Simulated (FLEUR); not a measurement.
# MnS (Rambergite): cost and accuracy of the Hubbard U, part 3 of 4

How far do the magnetic results of MnS (Rambergite) hang on the Hubbard U?

FLEUR MaX-R8.1; PBE with several values of U; all-electron FLAPW, Dirac cores, scalar-relativistic bands.

So far, largest spin moment in the muffin-tin sphere (μB): step 2 (rung 1 (U = 1 eV on Mn d), start ferro ++) 4.61; step 5 (rung 2 (U = 2.5 eV on Mn d), start antiferro +-) 4.58; step 6 (rung 3 (U = 4 eV on Mn d), start ferro ++) 4.73; step 7 (rung 3 (U = 4 eV on Mn d), start antiferro +-) 4.66; step 8 (rung 4 (U = 5.5 eV on Mn d), start ferro ++) 4.77.

The database entry behind the starting cell differs from later determinations by our own check (about 0.3 % short against later determinations), so it need not match the best structure at ambient conditions.

## Step 9: Rung 4 (U = 5.5 eV on Mn d), start antiferro +-

Level of this step: PBE with U = 5.5 eV on Mn d; all-electron FLAPW, Dirac cores, scalar-relativistic bands (FLEUR).

Input file inp.xml:

```
<?xml version="1.0" encoding="UTF-8" standalone="no"?>
<fleurInput fleurInputVersion="0.39">
   <comment>
      MnS
   </comment>
   <calculationSetup>
      <cutoffs Kmax="4.29" Gmax="12.9" GmaxXC="12.9" numbands="0"/>
      <scfLoop itmax="130" minDistance="0.0001" maxIterBroyd="15" imix="Anderson" alpha="0.05" precondParam="0.0" spinf="2.0" sdNocoIR="T"/>
      <coreElectrons ctail="T" frcor="F" kcrel="0" coretail_lmax="0"/>
      <xcFunctional name="pbe" relativisticCorrections="F"/>
      <magnetism jspins="2"/>
      <soc l_soc="F" theta="0.0" phi="0.0" spav="F"/>
      <expertModes spex="0" secvar="F"/>
      <geometryOptimization l_f="F" forcealpha="1.0" forcemix="BFGS" epsdisp="0.00001" epsforce="0.00001"/>
      <ldaU l_linMix="F" mixParam="0.05" spinf="1.0"/>
   </calculationSetup>
   <cell>
      <bzIntegration valenceElectrons="42.0" mode="hist" fermiSmearingEnergy="0.00110248">
         <kPointListSelection listName="default-1"/>
         <xi:include xmlns:xi="http://www.w3.org/2001/XInclude" href="kpts.xml"> </xi:include>
      </bzIntegration>
      <xi:include xmlns:xi="http://www.w3.org/2001/XInclude" href="sym.xml"> </xi:include>
      <bulkLattice scale="1.0">
         <bravaisMatrix>
            <row-1>    7.5135510713529081     0.0000000000188973     0.0000000000000000</row-1>
            <row-2>   -3.7567755356859025     6.5069261004216132     0.0000000000000000</row-2>
            <row-3>    0.0000000000000000     0.0000000000000000    12.1547184334272007</row-3>
         </bravaisMatrix>
      </bulkLattice>
   </cell>
   <atomSpecies>
      <species name="Manganese 4.500" element="Mn" atomicNumber="25">
         <mtSphere radius="2.69" gridPoints="889" logIncrement="0.014"/>
         <atomicCutoffs lmax="10" lnonsphr="8"/>
         <electronConfig flipSpins="F">
            <coreConfig>(1s1/2) (2s1/2) (2p1/2) (2p3/2)</coreConfig>
            <valenceConfig>(3s1/2) (3p1/2) (3p3/2) (4s1/2) (3d3/2) (3d5/2)</valenceConfig>
            <stateOccupation state="(3d3/2)" spinUp="1.75" spinDown="0.25"/>
            <stateOccupation state="(3d5/2)" spinUp="3.0" spinDown="0.0"/>
         </electronConfig>
         <energyParameters s="4" p="4" d="3" f="4"/>
         <ldaU l="2" U="5.5" J="0.0" l_amf="F"/>
         <lo type="SCLO" l="0" n="3" eDeriv="0"/>
         <lo type="SCLO" l="1" n="3" eDeriv="0"/>
      </species>
      <species name="Manganese -4.500" element="Mn" atomicNumber="25">
         <mtSphere radius="2.69" gridPoints="889" logIncrement="0.014"/>
         <atomicCutoffs lmax="10" lnonsphr="8"/>
         <electronConfig flipSpins="F">
            <coreConfig>(1s1/2) (2s1/2) (2p1/2) (2p3/2)</coreConfig>
            <valenceConfig>(3s1/2) (3p1/2) (3p3/2) (4s1/2) (3d3/2) (3d5/2)</valenceConfig>
            <stateOccupation state="(3d3/2)" spinUp="0.25" spinDown="1.75"/>
            <stateOccupation state="(3d5/2)" spinUp="0.0" spinDown="3.0"/>
         </electronConfig>
         <energyParameters s="4" p="4" d="3" f="4"/>
         <ldaU l="2" U="5.5" J="0.0" l_amf="F"/>
         <lo type="SCLO" l="0" n="3" eDeriv="0"/>
         <lo type="SCLO" l="1" n="3" eDeriv="0"/>
      </species>
      <species name="Sulfur (S)" element="S" atomicNumber="16">
         <mtSphere radius="1.75" gridPoints="579" logIncrement="0.02"/>
         <atomicCutoffs lmax="6" lnonsphr="4"/>
         <electronConfig flipSpins="F">
            <coreConfig>(1s1/2) (2s1/2) (2p1/2) (2p3/2)</coreConfig>
            <valenceConfig>(3s1/2) (3p1/2) (3p3/2)</valenceConfig>
            <stateOccupation state="(3p1/2)" spinUp="0.666667" spinDown="0.666667"/>
            <stateOccupation state="(3p3/2)" spinUp="1.333333" spinDown="1.333333"/>
         </electronConfig>
         <energyParameters s="3" p="3" d="3" f="4"/>
      </species>
   </atomSpecies>
   <atomGroups>
      <atomGroup species="Manganese 4.500">
         <relPos label="                   1">1.000/3.000 -1.000/3.000 .0000000000</relPos>
         <force calculate="T" relaxXYZ="TTT"/>
      </atomGroup>
      <atomGroup species="Manganese -4.500">
         <relPos label="                   2">-1.000/3.000 1.000/3.000 1.000/2.000</relPos>
         <force calculate="T" relaxXYZ="TTT"/>
      </atomGroup>
      <atomGroup species="Sulfur (S)">
         <relPos label="                   3">1.000/3.000 -1.000/3.000 .3850000000</relPos>
         <force calculate="T" relaxXYZ="TTT"/>
      </atomGroup>
      <atomGroup species="Sulfur (S)">
         <relPos label="                   4">-1.000/3.000 1.000/3.000 -.1150000000</relPos>
         <force calculate="T" relaxXYZ="TTT"/>
      </atomGroup>
   </atomGroups>
   <output dos="F" band="F" slice="F">
      <bandDOS minEnergy="-.5*Htr" maxEnergy="0.5*Htr" sigma="0.015" storeEVData="T"/>
      <plotting iplot="0" polar="F">
         <plot TwoD="T" vec1="  1.0  0.0  0.0" vec2="  0.0  1.0  0.0" vec3="  0.0  0.0  1.0" zero="  0.0  0.0  0.0" file="plot"/>
      </plotting>
      <moessbauerParams electricFieldGradient="F" isomerShift="F" coreHyperfine="F" valenceHyperfine="F"/>
   </output>
</fleurInput>
```

Input file crystal.txt:

```
MnS
&input film=F cartesian=F /
3.97599999997  0.00000000001  0.00000000000
-1.98799999999  3.44331700542  0.00000000000
0.00000000000  0.00000000000  6.43200000000
1.8897261246
1.0 1.0 1.0

4
25 0.33333333333  0.66666666667  0.00000000000 : 4.500
25 0.66666666667  0.33333333333  0.50000000000 : -4.500
16 0.33333333333  0.66666666667  0.38500000000
16 0.66666666667  0.33333333333  0.88500000000

&kpt div1=6 div2=6 div3=6 gamma=T /
```

Run with:

```sh
> OMP_NUM_THREADS=1 inpgen -f crystal.txt > inpgen.log  # inp.xml is then edited as shown
> OMP_NUM_THREADS=1 mpirun -n 4 fleur_MPI > fleur.log
```

Log:

```text
[banner, memory and clock lines left out]
Welcome to FLEUR        (www.flapw.de)
      MaX-Release 8.1          (www.max-centre.eu)

 ========== k-point set info ==========
 Selected k-point list: default-1
 k-point list type: mesh
 0 x 0 x 0
 Number of k points: 36

 [... set-up left out ...]
 no density matrix found ... skipping LDA+U
 Reset of history
 Iteration:     1   Distance:       8.90966417 me/bohr^3
 Iteration:     2   Distance:       8.74586327 me/bohr^3
 Iteration:     3   Distance:       8.05204212 me/bohr^3
 Iteration:     4   Distance:       4.18749362 me/bohr^3
[...]
[... left out ...]
            <freeEnergy value="-3115.6893666655"/>
            <extrapolationTo0K value="-3115.6893666655"/>
         </totalEnergy>
         [... left out ...]
         <ldaUDensityMatrixConvergence>
            <distance spin="1" distance="0.000002"/>
            <distance spin="2" distance="0.000001"/>
         </ldaUDensityMatrixConvergence>
         <densityConvergence units="me/bohr^3">
            <chargeDensity spin="1" distance="0.0000595002"/>
            <chargeDensity spin="2" distance="0.0000575667"/>
            <overallChargeDensity distance="0.0000688323"/>
            <spinDensity distance="0.0000947128"/>
         </densityConvergence>
      </iteration>
```

Run time: 6.7 min. Hardware: 4 MPI ranks of Arm Neoverse N1, shared host; peak memory 0.48 GiB; 27 min of CPU time.

Read from the output:

```yaml
free_energy: -84782.2268 eV
program_s_band_gap_on_this_mesh_in_a_metal_only_a_level_spacing: 2.483 eV
magnetization: 0 μB
final_state: antiferromagnetic
largest_moment: 4.719 μB
```

This start lies -32.4 meV a seeded atom from the first, a change of +20.1 meV since rung 3; its largest moment is 4.72 μB.

## Step 10: Rung 5 (U = 7 eV on Mn d), start ferro ++

Edit inp.xml of step 9 so:

```diff
@@ -41,17 +41,3 @@
          <energyParameters s="4" p="4" d="3" f="4"/>
-         <ldaU l="2" U="5.5" J="0.0" l_amf="F"/>
-         <lo type="SCLO" l="0" n="3" eDeriv="0"/>
-         <lo type="SCLO" l="1" n="3" eDeriv="0"/>
-      </species>
-      <species name="Manganese -4.500" element="Mn" atomicNumber="25">
-         <mtSphere radius="2.69" gridPoints="889" logIncrement="0.014"/>
-         <atomicCutoffs lmax="10" lnonsphr="8"/>
-         <electronConfig flipSpins="F">
-            <coreConfig>(1s1/2) (2s1/2) (2p1/2) (2p3/2)</coreConfig>
-            <valenceConfig>(3s1/2) (3p1/2) (3p3/2) (4s1/2) (3d3/2) (3d5/2)</valenceConfig>
-            <stateOccupation state="(3d3/2)" spinUp="0.25" spinDown="1.75"/>
-            <stateOccupation state="(3d5/2)" spinUp="0.0" spinDown="3.0"/>
-         </electronConfig>
-         <energyParameters s="4" p="4" d="3" f="4"/>
-         <ldaU l="2" U="5.5" J="0.0" l_amf="F"/>
+         <ldaU l="2" U="7.0" J="0.0" l_amf="F"/>
          <lo type="SCLO" l="0" n="3" eDeriv="0"/>
@@ -74,5 +60,2 @@
          <relPos label="                   1">1.000/3.000 -1.000/3.000 .0000000000</relPos>
-         <force calculate="T" relaxXYZ="TTT"/>
-      </atomGroup>
-      <atomGroup species="Manganese -4.500">
          <relPos label="                   2">-1.000/3.000 1.000/3.000 1.000/2.000</relPos>
@@ -82,5 +65,2 @@
          <relPos label="                   3">1.000/3.000 -1.000/3.000 .3850000000</relPos>
-         <force calculate="T" relaxXYZ="TTT"/>
-      </atomGroup>
-      <atomGroup species="Sulfur (S)">
          <relPos label="                   4">-1.000/3.000 1.000/3.000 -.1150000000</relPos>
```

Edit crystal.txt of step 9 so:

```diff
@@ -10,3 +10,3 @@
 25 0.33333333333  0.66666666667  0.00000000000 : 4.500
-25 0.66666666667  0.33333333333  0.50000000000 : -4.500
+25 0.66666666667  0.33333333333  0.50000000000 : 4.500
 16 0.33333333333  0.66666666667  0.38500000000
```

Log:

```text
[banner, memory and clock lines left out]
Welcome to FLEUR        (www.flapw.de)
      MaX-Release 8.1          (www.max-centre.eu)

 ========== k-point set info ==========
 Selected k-point list: default-1
 k-point list type: mesh
 6 x 6 x 6
 Number of k points: 28

 [... set-up left out ...]
 no density matrix found ... skipping LDA+U
 Reset of history
 Iteration:     1   Distance:       9.04152100 me/bohr^3
 Iteration:     2   Distance:       8.84675380 me/bohr^3
 Iteration:     3   Distance:       8.14114995 me/bohr^3
 Iteration:     4   Distance:       4.06901101 me/bohr^3
[...]
[... left out ...]
            <freeEnergy value="-3115.6683698906"/>
            <extrapolationTo0K value="-3115.6683698906"/>
         </totalEnergy>
         [... left out ...]
         <ldaUDensityMatrixConvergence>
            <distance spin="1" distance="0.000001"/>
            <distance spin="2" distance="0.000001"/>
         </ldaUDensityMatrixConvergence>
         <densityConvergence units="me/bohr^3">
            <chargeDensity spin="1" distance="0.0000404720"/>
            <chargeDensity spin="2" distance="0.0000616025"/>
            <overallChargeDensity distance="0.0000829382"/>
            <spinDensity distance="0.0000631423"/>
         </densityConvergence>
      </iteration>
```

Elapsed: 4.5 min, on 4 MPI ranks; peak memory 0.39 GiB; 18 min of CPU time.

Read from the output:

```
free energy                                                       : -84781.6554 eV
program's band gap on this mesh (in a metal only a level spacing) : 1.858 eV
magnetization                                                     : 10 μB
final state                                                       : ferromagnetic
largest moment                                                    : 4.810 μB
```

The largest moment moves by +0.04 μB from rung 4, at 1.0 times its CPU time.

## Step 11: Rung 5 (U = 7 eV on Mn d), start antiferro +-

Edit inp.xml of step 10 so:

```diff
@@ -45,2 +45,16 @@
       </species>
+      <species name="Manganese -4.500" element="Mn" atomicNumber="25">
+         <mtSphere radius="2.69" gridPoints="889" logIncrement="0.014"/>
+         <atomicCutoffs lmax="10" lnonsphr="8"/>
+         <electronConfig flipSpins="F">
+            <coreConfig>(1s1/2) (2s1/2) (2p1/2) (2p3/2)</coreConfig>
+            <valenceConfig>(3s1/2) (3p1/2) (3p3/2) (4s1/2) (3d3/2) (3d5/2)</valenceConfig>
+            <stateOccupation state="(3d3/2)" spinUp="0.25" spinDown="1.75"/>
+            <stateOccupation state="(3d5/2)" spinUp="0.0" spinDown="3.0"/>
+         </electronConfig>
+         <energyParameters s="4" p="4" d="3" f="4"/>
+         <ldaU l="2" U="7.0" J="0.0" l_amf="F"/>
+         <lo type="SCLO" l="0" n="3" eDeriv="0"/>
+         <lo type="SCLO" l="1" n="3" eDeriv="0"/>
+      </species>
       <species name="Sulfur (S)" element="S" atomicNumber="16">
@@ -60,2 +74,5 @@
          <relPos label="                   1">1.000/3.000 -1.000/3.000 .0000000000</relPos>
+         <force calculate="T" relaxXYZ="TTT"/>
+      </atomGroup>
+      <atomGroup species="Manganese -4.500">
          <relPos label="                   2">-1.000/3.000 1.000/3.000 1.000/2.000</relPos>
@@ -65,2 +82,5 @@
          <relPos label="                   3">1.000/3.000 -1.000/3.000 .3850000000</relPos>
+         <force calculate="T" relaxXYZ="TTT"/>
+      </atomGroup>
+      <atomGroup species="Sulfur (S)">
          <relPos label="                   4">-1.000/3.000 1.000/3.000 -.1150000000</relPos>
```

Edit crystal.txt of step 10 so:

```diff
@@ -10,3 +10,3 @@
 25 0.33333333333  0.66666666667  0.00000000000 : 4.500
-25 0.66666666667  0.33333333333  0.50000000000 : 4.500
+25 0.66666666667  0.33333333333  0.50000000000 : -4.500
 16 0.33333333333  0.66666666667  0.38500000000
```

Log:

```text
[banner, memory and clock lines left out]
Welcome to FLEUR        (www.flapw.de)
      MaX-Release 8.1          (www.max-centre.eu)

 ========== k-point set info ==========
 Selected k-point list: default-1
 k-point list type: mesh
 0 x 0 x 0
 Number of k points: 36

 [... set-up left out ...]
 no density matrix found ... skipping LDA+U
 Reset of history
 Iteration:     1   Distance:       8.90966417 me/bohr^3
 Iteration:     2   Distance:       8.84844189 me/bohr^3
 Iteration:     3   Distance:       8.14367942 me/bohr^3
 Iteration:     4   Distance:       4.29949269 me/bohr^3
[...]
[... left out ...]
            <freeEnergy value="-3115.6697642901"/>
            <extrapolationTo0K value="-3115.6697642901"/>
         </totalEnergy>
         [... left out ...]
         <ldaUDensityMatrixConvergence>
            <distance spin="1" distance="0.000002"/>
            <distance spin="2" distance="0.000001"/>
         </ldaUDensityMatrixConvergence>
         <densityConvergence units="me/bohr^3">
            <chargeDensity spin="1" distance="0.0000455099"/>
            <chargeDensity spin="2" distance="0.0000377887"/>
            <overallChargeDensity distance="0.0000483282"/>
            <spinDensity distance="0.0000682837"/>
         </densityConvergence>
      </iteration>
```

It took 8.1 min on 4 MPI ranks; peak memory 0.48 GiB; 32 min of CPU time.

Read from the output:

```
free energy                                                       : -84781.6934 eV
program's band gap on this mesh (in a metal only a level spacing) : 2.605 eV
magnetization                                                     : 0 μB
final state                                                       : antiferromagnetic
largest moment                                                    : 4.769 μB
```

This start lies -19.0 meV a seeded atom from the first, a change of +13.5 meV since rung 4; its largest moment is 4.77 μB.

## Step 12: Rung 6 (U = 8.5 eV on Mn d), start ferro ++

Edit inp.xml of step 11 so:

```diff
@@ -41,17 +41,3 @@
          <energyParameters s="4" p="4" d="3" f="4"/>
-         <ldaU l="2" U="7.0" J="0.0" l_amf="F"/>
-         <lo type="SCLO" l="0" n="3" eDeriv="0"/>
-         <lo type="SCLO" l="1" n="3" eDeriv="0"/>
-      </species>
-      <species name="Manganese -4.500" element="Mn" atomicNumber="25">
-         <mtSphere radius="2.69" gridPoints="889" logIncrement="0.014"/>
-         <atomicCutoffs lmax="10" lnonsphr="8"/>
-         <electronConfig flipSpins="F">
-            <coreConfig>(1s1/2) (2s1/2) (2p1/2) (2p3/2)</coreConfig>
-            <valenceConfig>(3s1/2) (3p1/2) (3p3/2) (4s1/2) (3d3/2) (3d5/2)</valenceConfig>
-            <stateOccupation state="(3d3/2)" spinUp="0.25" spinDown="1.75"/>
-            <stateOccupation state="(3d5/2)" spinUp="0.0" spinDown="3.0"/>
-         </electronConfig>
-         <energyParameters s="4" p="4" d="3" f="4"/>
-         <ldaU l="2" U="7.0" J="0.0" l_amf="F"/>
+         <ldaU l="2" U="8.5" J="0.0" l_amf="F"/>
          <lo type="SCLO" l="0" n="3" eDeriv="0"/>
@@ -74,5 +60,2 @@
          <relPos label="                   1">1.000/3.000 -1.000/3.000 .0000000000</relPos>
-         <force calculate="T" relaxXYZ="TTT"/>
-      </atomGroup>
-      <atomGroup species="Manganese -4.500">
          <relPos label="                   2">-1.000/3.000 1.000/3.000 1.000/2.000</relPos>
@@ -82,5 +65,2 @@
          <relPos label="                   3">1.000/3.000 -1.000/3.000 .3850000000</relPos>
-         <force calculate="T" relaxXYZ="TTT"/>
-      </atomGroup>
-      <atomGroup species="Sulfur (S)">
          <relPos label="                   4">-1.000/3.000 1.000/3.000 -.1150000000</relPos>
```

Edit crystal.txt of step 11 so:

```diff
@@ -10,3 +10,3 @@
 25 0.33333333333  0.66666666667  0.00000000000 : 4.500
-25 0.66666666667  0.33333333333  0.50000000000 : -4.500
+25 0.66666666667  0.33333333333  0.50000000000 : 4.500
 16 0.33333333333  0.66666666667  0.38500000000
```

Log:

```text
[banner, memory and clock lines left out]
Welcome to FLEUR        (www.flapw.de)
      MaX-Release 8.1          (www.max-centre.eu)

 ========== k-point set info ==========
 Selected k-point list: default-1
 k-point list type: mesh
 6 x 6 x 6
 Number of k points: 28

 [... set-up left out ...]
 no density matrix found ... skipping LDA+U
 Reset of history
 Iteration:     1   Distance:       9.04152100 me/bohr^3
 Iteration:     2   Distance:       8.93513671 me/bohr^3
 Iteration:     3   Distance:       8.22026584 me/bohr^3
 Iteration:     4   Distance:       4.10849016 me/bohr^3
[...]
[... left out ...]
            <freeEnergy value="-3115.6517807193"/>
            <extrapolationTo0K value="-3115.6517807193"/>
         </totalEnergy>
         [... left out ...]
         <ldaUDensityMatrixConvergence>
            <distance spin="1" distance="0.000001"/>
            <distance spin="2" distance="0.000001"/>
         </ldaUDensityMatrixConvergence>
         <densityConvergence units="me/bohr^3">
            <chargeDensity spin="1" distance="0.0000359298"/>
            <chargeDensity spin="2" distance="0.0000592439"/>
            <overallChargeDensity distance="0.0000750938"/>
            <spinDensity distance="0.0000629484"/>
         </densityConvergence>
      </iteration>
```

Elapsed: 5.5 min, on 4 MPI ranks; peak memory 0.39 GiB.

Numbers from this step:

* free energy: -84781.2040 eV
* program's band gap on this mesh (in a metal only a level spacing): 2.007 eV
* magnetization: 10 μB
* final state: ferromagnetic
* largest moment: 4.841 μB

The largest moment moves by +0.03 μB from rung 5, at 1.2 times its CPU time.

(Part 3 of 4 ends here.)

[Logs and program files are shortened in this print: banners, set-up blocks, solver, clock and traceback lines can be left out without a mark of their own.]

[Logs are printed without paths, hosts, clocks, repeated set-up lines and the standing remarks that a program may print on its own settings, such as how far it seeks lower states.]

[Hosts, paths, dates, database ids (printed as entryN), source tags and the programs' standing remarks are cut or masked in the printed files.]

[Where a cell is said to come from a database of computed structures, the database is the Materials Project.]
